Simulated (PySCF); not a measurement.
Gas-phase reaction: 3 N₂H₂ + 2 c-Si₃H₆ ⇌ 6 HSiNH₂

Method: PySCF energies (xtb for GFN2) plus ideal-gas RRHO corrections (1 bar). † marks an energy on the PBE0/def2-TZVP geometry and frequencies; other levels use their own. All species are closed-shell singlets. B3LYP is the form with VWN-RPA correlation. c-Si₃H₆, HSiNH₂: computed as isolated molecules; such fragments, hydroxides, amides, oligomers or adducts are transient or little studied in the gas. The harmonic model lacks anharmonicity and excited electronic states, which grow with temperature; levels with a mode under 35 cm⁻¹ are left out. Internal rotation in HSiNH₂ is treated as a harmonic vibration of one conformer, which makes the entropy rough.

ΔH° and ΔS° at 298 K: B3LYP/def2-TZVP† -484 kJ, 203 J/K; BLYP/def2-TZVP† -482 kJ, 203 J/K; GFN2-xTB -565 kJ, 210 J/K.

Task: With the heat capacities included, give log10 K (1 bar) at 500, 600, 1000, 1400, 2500 K from B3LYP/def2-TZVP†, BLYP/def2-TZVP†, GFN2-xTB.

Result: 
| T (K) | B3LYP/def2-TZVP† | BLYP/def2-TZVP† | GFN2-xTB |
|---|---|---|---|
| 500 | 61.0 | 60.8 | 69.9 |
| 600 | 52.5 | 52.4 | 60.0 |
| 1000 | 35.4 | 35.3 | 40.1 |
| 1400 | 27.9 | 27.8 | 31.4 |
| 2500 | 19.3 | 19.2 | 21.5 |
